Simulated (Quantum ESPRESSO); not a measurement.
Quantum ESPRESSO 7.5, DFT, PBE, plane waves, SSSP 1.1.2 efficiency PBE: rock-salt MgO, atoms displaced (Mg16O16), 32 atoms. Basis and mesh were picked for this test and aren't claimed converged.

* **cell**: 8.42, 8.42, 4.21 Å; 90, 90, 90°
* **distance to the nearest atom**: 1.92 to 2.10 Å
* **task**: scf
* **k mesh**: 2×2×3
* **ecutwfc**: 45 Ry
* **ecutrho**: 360 Ry
* **occupations**: fixed
* **conv_thr**: 3.2e-08 Ry
* **tprnfor**: true
* **tstress**: false
* **k-point pools (-nk)**: 8
* **diagonalization**: david (default)
* **k-points computed**: 8
* **bands**: 64
* **electrons**: 128
* **G-vectors of the density**: 232509
* **FFT grid**: 100×100×50

Settings of this run: mixing_mode = local-TF, mixing_beta = 0.2, mixing_ndim = 8; 8 ranks.

| SCF iteration | band solver's avg # of iterations (first pass) | estimated scf accuracy (Ry) |
|---|---|---|
| 1 | 1.8 | 6.52046343 |
| 2 | 1.0 | 3.45549651 |
| 3 | 2.0 | 0.16908684 |
| 4 | 2.0 | 0.05616338 |
| 5 | 5.0 | 0.00300271 |
| 6 | 7.9 | 0.00254122 |
| 7 | 4.2 | 0.04737334 |
| 8 | 2.0 | 0.02111114 |
| 9 | 4.0 | 0.00342495 |
| 10 | 1.0 | 0.00141973 |
| 11 | 1.0 | 0.00115003 |
| 12 | 2.0 | 0.00002235 |
| 13 | 8.2 | 0.00002880 |
| 14 | 2.0 | 0.00004902 |
| 15 | 2.0 | 0.00002397 |
| 16 | 3.0 | 0.00000491 |
| 17 | 2.5 | 0.00000035 |
| 18 | 8.2 | 0.00000072 |
| 19 | 3.0 | 0.00000015 |
| 20 | 4.0 | 0.00000006 |
| 21 | 5.0 | 0.00000003 |
| 22 | 4.8 | 8.0E-09 |

It converged after 22 SCF iterations.

Question: The cycle is slow. Which setting should be changed?

Answer: This is not unique; one that fits is mixing_beta = 0.7 (12 SCF iterations), all else kept. The other changes of this size gave: mixing_beta = 0.4 (13); mixing_mode = plain (16); mixing_mode = TF (22); mixing_beta = 0.1 (25). The first change moves the result by: energy under 0.001 meV/atom, forces (largest component) 0.32 meV/Å. Counts are of single runs.
